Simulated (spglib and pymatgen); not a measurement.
```yaml
crystal:
  lattice:
    - [7.51480, 0.00000, 0.00000]
    - [-3.75740, 6.50801, 0.00000]
    - [0.00000, 0.00000, 4.01797]
  atoms:
    - { symbol: Sm, position: [0.41280, 0.41280, 0.50000] }
    - { symbol: Sm, position: [0.00000, 0.58720, 0.50000] }
    - { symbol: Sm, position: [0.58720, 0.00000, 0.50000] }
    - { symbol: In, position: [0.75090, 0.75090, 0.00000] }
    - { symbol: In, position: [0.00000, 0.24910, 0.00000] }
    - { symbol: In, position: [0.24910, 0.00000, 0.00000] }
    - { symbol: Cu, position: [0.66667, 0.33333, 0.00000] }
    - { symbol: Cu, position: [0.33333, 0.66667, 0.00000] }
    - { symbol: Cu, position: [0.00000, 0.00000, 0.50000] }
```

Give the reciprocal lattice vectors (with 2π) and the volume of the Brillouin zone.

rows in 1/Å:
```
0.8361  0.4827  0.0000
0.0000  0.9655  0.0000
0.0000  0.0000  1.5638
```

Zone volume 1.262 Å⁻³.

How many irreducible k-points remain of a Γ-centred 12×12×12 mesh, with time reversal?

133 of 1728.

Coordinates from mp-1179530 of the Materials Project (computed, not measured). Worked out with spglib and pymatgen to 0.01 Å.
